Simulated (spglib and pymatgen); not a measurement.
## NaEu(MoO4)2: a form to analyse

Given:

```cif
data_EuMo2NaO8
_chemical_formula_sum 'Na1 Eu1 Mo2 O8'
_space_group_name_H-M_alt 'P 1'
_space_group_IT_number 1
_cell_length_a 6.93984
_cell_length_b 6.93984
_cell_length_c 6.93984
_cell_angle_alpha 134.683
_cell_angle_beta 134.683
_cell_angle_gamma 66.024
loop_
_space_group_symop_operation_xyz
  'x, y, z'
loop_
_atom_site_label
_atom_site_type_symbol
_atom_site_fract_x
_atom_site_fract_y
_atom_site_fract_z
_atom_site_occupancy
Na1 Na 0.50000 0.50000 0.00000 1
Eu1 Eu 0.75000 0.25000 0.50000 1
Mo1 Mo 0.25000 0.75000 0.50000 1
Mo2 Mo 0.00000 0.00000 0.00000 1
O1 O 0.84595 0.23219 0.90550 1
O2 O 0.76781 0.67331 0.61376 1
O3 O 0.32669 0.94045 0.09450 1
O4 O 0.05955 0.15405 0.38624 1
O5 O 0.17489 0.59448 0.10397 1
O6 O 0.40552 0.50949 0.58041 1
O7 O 0.49051 0.07092 0.89603 1
O8 O 0.92908 0.82511 0.41959 1
```

Reduce this cell to its standard setting and name the space group.

Tetragonal, point group -4, Pearson symbol tI24; the primitive cell holds 12 atoms. Sites, in one of the equivalent choices of origin:

Space group I-4 (No. 82); a = b = 5.347 Å, c = 11.639 Å, α = β = γ = 90.00°

```tsv
atom	site	symmetry	x	y	z
Na	2b	-4..	0.0000	0.0000	0.5000
Eu	2c	-4..	0.0000	0.5000	0.2500
Mo	2d	-4..	0.5000	0.0000	0.2500
Mo	2a	-4..	0.0000	0.0000	0.0000
O	8g	1	0.1459	0.7596	0.0863
O	8g	1	0.3422	0.2382	0.1673
```

Structure: Materials Project mp-1210114, relaxed with DFT. Analysis: spglib and pymatgen, 0.01 Å.
